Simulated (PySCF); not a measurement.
Gas-phase reaction: 2 WF5OH + W2O6 ⇌ 4 WO2F2 + 2 HF

Computed with PySCF and rigid-rotor harmonic-oscillator thermochemistry at 1 bar. † marks an energy on the PBE0/def2-TZVP geometry and frequencies. MP2 and CCSD(T) freeze the core. All species are closed-shell singlets. B3LYP is the form with VWN-RPA correlation. W: scalar-relativistic def2 core potential, no spin-orbit coupling. WF5OH, W2O6, WO2F2: computed as isolated molecules; such fragments, hydroxides, amides, oligomers or adducts are transient or little studied in the gas. MP2 isn't extrapolated to the basis-set limit; its ΔH°(298 K) is -51.3 kJ in def2-SVP and -65.5 kJ in def2-TZVPP. CCSD(T) isn't extrapolated to the basis-set limit. The harmonic model lacks anharmonicity and excited electronic states, which grow with temperature; levels with a mode under 35 cm⁻¹ are left out. Soft modes under 120 cm⁻¹ make the harmonic entropy rough for WF5OH, W2O6. Warning, large T1 diagnostic: W2O6, WF5OH, WO2F2 (CCSD(T)/def2-SVP†).

ΔH° and ΔS° at 298 K: B3LYP/def2-TZVP† 48 kJ, 441 J/K; BLYP/def2-TZVP† 15 kJ, 441 J/K; CCSD(T)/def2-SVP† 49 kJ, 441 J/K; MP2/def2-SVP† -51 kJ, 441 J/K; MP2/def2-TZVPP† -65 kJ, 441 J/K; PBE/def2-TZVP† 62 kJ, 441 J/K.

### Question
With the heat capacities included, give log10 K (1 bar) at 800, 1400, 1600, 1800, 2000 K from B3LYP/def2-TZVP†, BLYP/def2-TZVP†, CCSD(T)/def2-SVP†, MP2/def2-SVP†, MP2/def2-TZVPP†, PBE/def2-TZVP†.

### Answer
| T (K) | B3LYP/def2-TZVP† | BLYP/def2-TZVP† | CCSD(T)/def2-SVP† | MP2/def2-SVP† | MP2/def2-TZVPP† | PBE/def2-TZVP† |
|---|---|---|---|---|---|---|
| 800 | 19.3 | 21.4 | 19.2 | 25.8 | 26.7 | 18.4 |
| 1400 | 19.8 | 21.1 | 19.8 | 23.5 | 24.1 | 19.3 |
| 1600 | 19.8 | 20.9 | 19.8 | 23.1 | 23.5 | 19.4 |
| 1800 | 19.8 | 20.8 | 19.8 | 22.7 | 23.1 | 19.4 |
| 2000 | 19.8 | 20.6 | 19.7 | 22.4 | 22.7 | 19.4 |
